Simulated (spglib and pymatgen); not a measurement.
Simulated powder pattern, Cu Kα1, λ = 1.54056 Å (kinematic, ideal powder, no thermal factors, no anomalous dispersion; the 14 strongest lines at most, above 1 %, up to 2θ = 90°):

```csv
2θ (°),I/Imax (%)
23.42,100
31.81,38
34.86,16
39.67,12
42.43,15
47.91,15
51.89,32
54.65,8.0
56.03,16
60.60,13
62.50,12
77.31,6.2
78.47,6.8
85.48,6.9
```

Task: Which structure gives this pattern?
A. BaF2, Fm-3m (No. 225), a = b = c = 6.2257 Å, α = β = γ = 90.00°
B. MoS2, P6₃/mmc (No. 194), a = b = 3.1854 Å, c = 13.1784 Å, α = β = 90.00°, γ = 120.00°
C. MoF3, R-3c, hexagonal axes (No. 167), a = b = 5.1432 Å, c = 14.4933 Å, α = β = 90.00°, γ = 120.00°
D. MoS2, R3m, hexagonal axes (No. 160), a = b = 3.1843 Å, c = 19.4463 Å, α = β = 90.00°, γ = 120.00°

Result: C, MoF3, R-3c, hexagonal axes (No. 167), a = b = 5.1432 Å, c = 14.4933 Å, α = β = 90.00°, γ = 120.00°

Other candidates: MoS2, DFT-relaxed, Materials Project mp-1018809; MoS2, DFT-relaxed, Materials Project mp-1434; BaF2, DFT-relaxed, Materials Project mp-1029.

Structure: Materials Project mp-557539, relaxed with DFT. Analysis: spglib and pymatgen, 0.01 Å.
